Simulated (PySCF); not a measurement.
Gas-phase reaction: 4 AgCl + C → 2 Ag2 + CCl4

Computed with PySCF and rigid-rotor harmonic-oscillator thermochemistry at 1 bar. † marks an energy on the PBE0/def2-TZVP geometry and frequencies. MP2 and CCSD(T) freeze the core. Open shells (unrestricted): C (multiplicity 3); the rest are closed-shell singlets. Spin-orbit splitting is ignored; it lowers the true energy and changes the entropy of C. Ag: scalar-relativistic def2 core potential, no spin-orbit coupling. MP2 isn't extrapolated to the basis-set limit. CCSD(T) isn't extrapolated to the basis-set limit.

```tsv
level	ΔH°(298 K), kJ
CCSD(T)/def2-SVP†	-370
MP2/def2-TZVPP†	___
PBE/def2-TZVP†	-511
PBE0/def2-QZVP†	___
PBE0/def2-SVP†	___
LDA/def2-TZVP†	-668
```

### Question
Complete the blanks.

### Answer

- MP2/def2-TZVPP†, ΔH°(298 K), kJ: -439
- PBE0/def2-QZVP†, ΔH°(298 K), kJ: -413
- PBE0/def2-SVP†, ΔH°(298 K), kJ: -416
